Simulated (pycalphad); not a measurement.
Computed with pycalphad from the COST 507 light-alloy database (1999), at 1 atm. These are 1990s assessments: newer ones move some temperatures and phases.

Molar enthalpy of Zn-79.3Mg (at.%) in equilibrium (SER reference):

```csv
T (°C),H (kJ/mol),phases
877,30.45,liquid
837,29.07,liquid
797,27.67,liquid
757,26.25,liquid
717,24.81,liquid
677,23.35,liquid
637,21.87,liquid
597,20.39,liquid
557,18.92,liquid
517,17.46,liquid
477,16.01,liquid
457,15.28,liquid
437,14.09,liquid + hcp
397,11.83,liquid + hcp
357,9.88,liquid + hcp
337,4.97,MG7ZN3 + hcp
317,4.24,hcp + MGZN
277,3.07,hcp + MGZN
237,1.92,hcp + MGZN
197,0.80,hcp + MGZN
157,-0.30,hcp + MGZN
117,-1.38,hcp + MGZN
77,-2.43,hcp + MGZN
```

Cooling from 457 °C to 337 °C, across the freezing range, releases 10.3 kJ/mol, or 314 J/g. The slope is 36 J/(mol K) in the liquid and 36 J/(mol K) just below the solidus, where it includes any heat of precipitation. Liquidus 453 °C, solidus 341 °C. Changes were sought between steps of 20 K, so a narrower field can be missed.

Database names, with the compositions (at.%) that they take in these runs: MG7ZN3: Mg 72 Zn 28; MGZN: Zn 52 Mg 48.
